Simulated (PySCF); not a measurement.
Gas-phase reaction: C₃H₄ (allene) + C₃H₈ → 2 C₃H₆ (propylene)

Method: PySCF energies plus ideal-gas RRHO corrections (1 bar). The comparison is the NASA 1993 polynomial table, which mixes measured and estimated data. † marks an energy on the PBE0/def2-TZVP geometry and frequencies. All species are closed-shell singlets.

LDA/def2-TZVP† gives ΔH°(298 K) = -30.9 kJ.

Question: What does M06-2X/def2-TZVP† give, and where does the table lie?

Answer: M06-2X/def2-TZVP†: -36.5 kJ. Table: -46.8 kJ.
